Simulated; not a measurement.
C2H9NSiZn, singlet, at a GFN2-xTB geometry (such geometries of metal compounds can be far from the true shape); the program with HF/pcseg-1.

Input for the program:
Input for the program:
```yaml
crystal:
  periodic: [false, false, false]
  atoms:
    - {symbol: Zn, position_ang: [-0.23451933, 0.44174926, -0.14996767]}
    - {symbol: N, position_ang: [1.15788179, -0.80691604, -0.54621763]}
    - {symbol: C, position_ang: [2.56185021, -0.50523177, -0.37812153]}
    - {symbol: C, position_ang: [0.99106779, -1.82443353, -1.56015270]}
    - {symbol: H, position_ang: [3.10032714, -1.39693677, -0.02697357]}
    - {symbol: H, position_ang: [3.04163836, -0.18047121, -1.31563431]}
    - {symbol: H, position_ang: [2.68491573, 0.28293635, 0.36722492]}
    - {symbol: H, position_ang: [1.43267174, -1.53622615, -2.52791056]}
    - {symbol: H, position_ang: [1.47865327, -2.75726881, -1.24327838]}
    - {symbol: H, position_ang: [-0.07150495, -2.02910207, -1.70941676]}
    - {symbol: Si, position_ang: [-1.92979440, 0.81044938, 1.47965536]}
    - {symbol: H, position_ang: [-2.76835029, -0.37957851, 1.68506795]}
    - {symbol: H, position_ang: [-2.88373631, 1.89026214, 1.20199739]}
    - {symbol: H, position_ang: [-1.38459383, 1.13402021, 2.80594752]}
basis:
  gaussian:
    orbitals: pcseg-1.json
hamiltonian:
  xc: hf
```
The basis file holds pcseg-1 in the JSON format of the Basis Set Exchange.

Task: Predict the main parts of the log of this run.

Result: 
```
Functional definition: HF
1450 factors; integrals over basis functions are off by at most 1.3e-3 eV
mean field evaluation 1: about -59910.3348 eV, gradient 3.8e1 eV
mean field evaluation 2: about -59910.6171 eV, gradient 3.8e1 eV
mean field evaluation 4: about -59914.7559 eV, gradient 5.0e0 eV
mean field evaluation 8: about -59914.8506 eV, gradient 7.4e-2 eV
mean field -59914.85064461 eV, -2201.8301494450 hartree, gradient 1.9e-5 eV, S^2 0.000000; 0 other end points of the search recorded, 0 dependent functions left out
reference -59914.85064461 eV, -2201.8301494450 hartree; 36, 36 occupied and 100, 100 virtual orbitals, 1450 factors
Total energy: -59914.85064461 eV, -2201.8301494450 hartree
```
